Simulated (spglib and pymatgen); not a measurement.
Simulated powder pattern, Cu Kα1, λ = 1.54056 Å (kinematic, ideal powder, no thermal factors, no anomalous dispersion; the 14 strongest lines at most, above 1 %, up to 2θ = 90°):

```json
[
 {"2θ (°)": "26.48", "I/Imax (%)": "38"},
 {"2θ (°)": "27.93", "I/Imax (%)": "46"},
 {"2θ (°)": "28.23", "I/Imax (%)": "32"},
 {"2θ (°)": "31.77", "I/Imax (%)": "27"},
 {"2θ (°)": "31.96", "I/Imax (%)": "37"},
 {"2θ (°)": "34.14", "I/Imax (%)": "68"},
 {"2θ (°)": "35.55", "I/Imax (%)": "100"},
 {"2θ (°)": "37.96", "I/Imax (%)": "74"},
 {"2θ (°)": "39.54", "I/Imax (%)": "67"},
 {"2θ (°)": "52.13", "I/Imax (%)": "26"},
 {"2θ (°)": "57.04", "I/Imax (%)": "26"},
 {"2θ (°)": "57.63", "I/Imax (%)": "42"},
 {"2θ (°)": "60.73", "I/Imax (%)": "36"},
 {"2θ (°)": "75.56", "I/Imax (%)": "19"}
]
```

Pick the candidate that matches the pattern.
(A) Tb2CoSi2, C2/m (No. 12), a = 10.4647 Å, b = 4.1472 Å, c = 10.0106 Å, α = γ = 90.00°, β = 119.11°
(B) Tb2Hf3Si4, P4₁2₁2 (No. 92), a = b = 7.2683 Å, c = 13.3415 Å, α = β = γ = 90.00°
(C) Hf5ScSi4, P4/m (No. 83), a = b = 7.0276 Å, c = 3.7113 Å, α = β = γ = 90.00°
(D) HfScSi2, Amm2 (No. 38), a = 3.6971 Å, b = 3.8312 Å, c = 9.8263 Å, α = β = γ = 90.00°

B, Tb2Hf3Si4, P4₁2₁2 (No. 92), a = b = 7.2683 Å, c = 13.3415 Å, α = β = γ = 90.00°

Other candidates: HfScSi2, DFT-relaxed, Materials Project mp-1224306; Hf5ScSi4, DFT-relaxed, Materials Project mp-1224366; Tb2CoSi2, DFT-relaxed, Materials Project mp-1205642.

Coordinates from mp-1208581 of the Materials Project (computed, not measured). By spglib and pymatgen, symprec 0.01 Å.
